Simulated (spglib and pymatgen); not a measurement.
## Hf2Be17 in P6₃/mmc

Space group P6₃/mmc (No. 194); a = 7.465 Å, b = 7.465 Å, c = 7.283 Å, α = 90.00°, β = 90.00°, γ = 120.00°

```tsv
atom	site	symmetry	x	y	z
Hf	2b	-6m2	0.0000	0.0000	0.2500
Hf	2d	-6m2	0.6667	0.3333	0.2500
Be	4f	3m.	0.3333	0.6667	0.1055
Be	6g	.2/m.	0.5000	0.5000	0.5000
Be	12j	m..	0.0459	0.3766	0.2500
Be	12k	.m.	0.3300	0.1650	0.0130
```

Question: How many optical modes are there at Γ, of which symmetry, and which show in IR and Raman spectra?

Answer: Point group 6/mmm, 38 atoms in the primitive cell, 114 modes. Γ = 5A1g + 3A2g + 6B1g + 2B2g + 6E1g + 10E2g + 3A1u + 8A2u + 4B1u + 7B2u + 13E1u + 9E2u. Acoustic: A2u + E1u. IR active: 7A2u + 12E1u. Raman active: 5A1g + 6E1g + 10E2g. Silent: 3A2g + 6B1g + 2B2g + 3A1u + 4B1u + 7B2u + 9E2u. (Labels as in phonopy's character tables, standard setting.)

Question: State what symmetry allows for the dielectric, piezoelectric and elastic tensors.

Answer: 
| Item | Result |
|---|---|
| Point group | 6/mmm |
| Centre of inversion | yes |
| Chiral (Sohncke) group | no |
| Spontaneous polarisation | forbidden |
| Dielectric tensor | 2 independent; non-zero ε11, ε22, ε33 |
| Piezoelectric tensor | all zero |
| Elastic tensor | 5 independent; non-zero C11, C12, C13, C22, C23, C33, C44, C55, C66 |

(Cartesian frame: a along x, b in the xy plane; Voigt indices.)

Structure: Materials Project mp-1198059, relaxed with DFT. (spglib and pymatgen; tolerance 0.01 Å.)
